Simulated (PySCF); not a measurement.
Lowest triplet excitation (TDA) (eV) of eight silicon and germanium compounds: TDA-PBE beside TDA-B3LYP, computed with PySCF for isolated molecules in the bases named; differences from unrounded values. The eight are the first of their class met in an unordered collection, after screening for sound electronic states; none was chosen by its value. Each molecule has one DFT geometry for both levels.

```csv
molecule,basis,TDA-B3LYP,TDA-PBE,difference
"C₂H₃ClO₂Si, SMILES Cl[SiH]1OC=CO1",def2-SVPD,4.06,(withheld),(withheld)
"siletan-3-ol (C₃H₈OSi), SMILES OC1C[SiH2]C1",def2-SVPD,6.24,5.64,-0.59
"CH9ClN2Si2, SMILES [Si@@](N)([SiH2]N)(Cl)C",def2-SVPD,4.94,4.50,-0.43
"CH₇BO₂Si, SMILES C(B(O)O)[SiH3]",def2-SVPD,6.96,(withheld),(withheld)
"Ge(H)2(Me)(OMe) (C2H8GeO), SMILES C[O][GeH2][CH3]",def2-SVPD,6.06,5.50,-0.57
"C₄H₉FSi, SMILES C/C=C(\F)[SiH2]C",def2-SVPD,4.21,4.20,-0.01
"B(Cl)(Me)(SiH3) (CH6BClSi), SMILES CB([SiH3])Cl",def2-SVPD,3.80,(withheld),(withheld)
"C2H14Si4, SMILES [SiH3]C[SiH2][SiH2]C[SiH3]",def2-SVPD,5.74,5.32,-0.42
```

Problem. Fill in the missing entries. (The exact figures need the calculation; the answer reports its results.)

Solution. 
- B(Cl)(Me)(SiH3) (CH6BClSi), SMILES CB([SiH3])Cl, TDA-PBE: 3.50
- B(Cl)(Me)(SiH3) (CH6BClSi), SMILES CB([SiH3])Cl, difference: -0.30
- CH₇BO₂Si, SMILES C(B(O)O)[SiH3], TDA-PBE: 6.33
- CH₇BO₂Si, SMILES C(B(O)O)[SiH3], difference: -0.63
- C₂H₃ClO₂Si, SMILES Cl[SiH]1OC=CO1, TDA-PBE: 4.09
- C₂H₃ClO₂Si, SMILES Cl[SiH]1OC=CO1, difference: 0.03

TDA-PBE lies below TDA-B3LYP in 7 and above it in 1 of the eight; the mean signed difference is -0.36 and the largest -0.63 eV.
